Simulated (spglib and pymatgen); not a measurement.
Space group Fm-3m (No. 225); a = b = c = 11.1774 Å, α = β = γ = 90.00°

```json
[
 {"atom": "Rb", "site": "8c", "symmetry": "-43m", "x": "0.2500", "y": "0.2500", "z": "0.2500"},
 {"atom": "Tl", "site": "4b", "symmetry": "m-3m", "x": "0.5000", "y": "0.5000", "z": "0.5000"},
 {"atom": "In", "site": "4a", "symmetry": "m-3m", "x": "0.0000", "y": "0.0000", "z": "0.0000"},
 {"atom": "Cl", "site": "24e", "symmetry": "4m.m", "x": "0.0000", "y": "0.0000", "z": "0.2280"}
]
```

Q: Treat the ions as point charges Rb +1, Tl +1, In +3, Cl -1: what are the Madelung potentials and the lattice sum per formula unit?

A: Ewald energy -72.75 eV per Rb2TlInCl6 (-7019 kJ/mol). Potentials: Rb (8c) -6.91 V, Tl (4b) -9.57 V, In (4a) -22.83 V, Cl (24e) 8.94 V (zero of potential: the cell average). This is the point-charge term alone, without repulsion, polarisation or covalency.

Structure: Materials Project mp-989550, relaxed with DFT. Analysis: spglib and pymatgen, 0.01 Å.
